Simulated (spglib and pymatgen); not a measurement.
Here is the system:

```cif
data_P12Ru19Yb5
_chemical_formula_sum 'Yb5 P12 Ru19'
_space_group_name_H-M_alt 'P 1'
_space_group_IT_number 1
_cell_length_a 12.47771
_cell_length_b 12.47771
_cell_length_c 3.98008
_cell_angle_alpha 90.000
_cell_angle_beta 90.000
_cell_angle_gamma 120.000
loop_
_space_group_symop_operation_xyz
  'x, y, z'
loop_
_atom_site_label
_atom_site_type_symbol
_atom_site_fract_x
_atom_site_fract_y
_atom_site_fract_z
_atom_site_occupancy
Yb1 Yb 0.00000 0.18410 0.50000 1
Yb2 Yb 0.18410 0.00000 0.50000 1
Yb3 Yb 0.81590 0.81590 0.50000 1
Yb4 Yb 0.66667 0.33333 0.00000 1
Yb5 Yb 0.33333 0.66667 0.00000 1
P1 P 0.00000 0.81550 0.00000 1
P2 P 0.81550 0.00000 0.00000 1
P3 P 0.18450 0.18450 0.00000 1
P4 P 0.69320 0.17010 0.50000 1
P5 P 0.47690 0.30680 0.50000 1
P6 P 0.82990 0.52310 0.50000 1
P7 P 0.17010 0.69320 0.50000 1
P8 P 0.30680 0.47690 0.50000 1
P9 P 0.52310 0.82990 0.50000 1
P10 P 0.00000 0.37400 0.00000 1
P11 P 0.37400 0.00000 0.00000 1
P12 P 0.62600 0.62600 0.00000 1
Ru1 Ru 0.00000 0.55490 0.00000 1
Ru2 Ru 0.55490 0.00000 0.00000 1
Ru3 Ru 0.44510 0.44510 0.00000 1
Ru4 Ru 0.00000 0.71750 0.50000 1
Ru5 Ru 0.71750 0.00000 0.50000 1
Ru6 Ru 0.28250 0.28250 0.50000 1
Ru7 Ru 0.80680 0.18550 0.00000 1
Ru8 Ru 0.37870 0.19320 0.00000 1
Ru9 Ru 0.81450 0.62130 0.00000 1
Ru10 Ru 0.18550 0.80680 0.00000 1
Ru11 Ru 0.19320 0.37870 0.00000 1
Ru12 Ru 0.62130 0.81450 0.00000 1
Ru13 Ru 0.87420 0.36540 0.50000 1
Ru14 Ru 0.49120 0.12580 0.50000 1
Ru15 Ru 0.63460 0.50880 0.50000 1
Ru16 Ru 0.36540 0.87420 0.50000 1
Ru17 Ru 0.12580 0.49120 0.50000 1
Ru18 Ru 0.50880 0.63460 0.50000 1
Ru19 Ru 0.00000 0.00000 0.00000 1
```

### Question
Determine the space group and list the independent atoms.

### Answer
Hexagonal, point group -6m2, Pearson symbol hP36; the primitive cell holds 36 atoms. Sites, in one of the equivalent choices of origin:

Space group P-62m (No. 189); a = b = 12.4777 Å, c = 3.9801 Å, α = β = 90.00°, γ = 120.00°

```tsv
atom	site	symmetry	x	y	z
Yb	3g	m2m	0.8159	0.8159	0.5000
Yb	2c	-6..	0.3333	0.6667	0.0000
P	3f	m2m	0.1845	0.1845	0.0000
P	6k	m..	0.3068	0.4769	0.5000
P	3f	m2m	0.0000	0.3740	0.0000
Ru	3f	m2m	0.0000	0.5549	0.0000
Ru	3g	m2m	0.2825	0.2825	0.5000
Ru	6j	m..	0.1932	0.3787	0.0000
Ru	6k	m..	0.1258	0.4912	0.5000
Ru	1a	-62m	0.0000	0.0000	0.0000
```

The structure is the DFT-relaxed one (GGA, GGA+U or r2SCAN) of Materials Project entry mp-1195798. Worked out with spglib and pymatgen to 0.01 Å.
